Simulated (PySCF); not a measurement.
Gas-phase reaction: Si + 2 Si₂H₅ → 5 SiH₂

Method: PySCF energies plus ideal-gas RRHO corrections (1 bar). † marks an energy on the PBE0/def2-TZVP geometry and frequencies; other levels use their own. MP2 freezes the core. Open shells (unrestricted): Si (multiplicity 3, electronic degeneracy 9), Si₂H₅ (multiplicity 2); the rest are closed-shell singlets. Spin-orbit splitting is ignored; it lowers the true energy and changes the entropy of Si. Si₂H₅: computed as isolated molecules; such fragments, hydroxides, amides, oligomers or adducts are transient or little studied in the gas. MP2 isn't extrapolated to the basis-set limit; its ΔH°(298 K) is 494.8 kJ in def2-SVP and 491.4 kJ in def2-TZVPP. The harmonic model lacks anharmonicity and excited electronic states, which grow with temperature; levels with a mode under 35 cm⁻¹ are left out. Internal rotation in Si₂H₅ is treated as a harmonic vibration of one conformer, which makes the entropy rough.

| level | ΔE electronic, kJ | ΔH°(298 K), kJ | ΔS°(298 K), J/K | ΔG°(1800 K), kJ |
|---|---|---|---|---|
| HF/def2-TZVP† | 570 | 529 | 285 | 58 |
| M06-2X/def2-TZVP† | 468 | 427 | 285 | -44 |
| MP2/def2-TZVPP† | 532 | 491 | 285 | 20 |
| PBE/def2-SVP | 528 | 487 | 283 | 22 |
| PBE/def2-TZVP† | 524 | 482 | 285 | 11 |
| r2SCAN/def2-TZVP† | 601 | 560 | 285 | 89 |
ΔH° is lowest at M06-2X/def2-TZVP† and highest at r2SCAN/def2-TZVP†. No reference value is set beside these.
